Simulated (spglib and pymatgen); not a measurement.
```
Ca4Bi2O
1.0
   -2.37662     2.37662     8.26896
    2.37662    -2.37662     8.26896
    2.37662     2.37662    -8.26896
Ca Bi O
4 2 1
Direct
  0.33728   0.33728   0.00000
  0.66272   0.66272   0.00000
  0.50000   0.00000   0.50000
  0.00000   0.50000   0.50000
  0.14076   0.14076   0.00000
  0.85924   0.85924   0.00000
  0.50000   0.50000   0.00000
```

Q: Give the reciprocal lattice vectors (with 2π) and the volume of the Brillouin zone.

A: rows in 1/Å:
```
0.0000  1.3219  0.3799
1.3219  0.0000  0.3799
1.3219  1.3219  0.0000
```

Zone volume 1.328 Å⁻³.

Q: How many irreducible k-points remain of a Γ-centred 10×10×10 mesh, with time reversal?

A: 102 of 1000.

Structure: Materials Project mp-551873, relaxed with DFT. By spglib and pymatgen, symprec 0.01 Å.
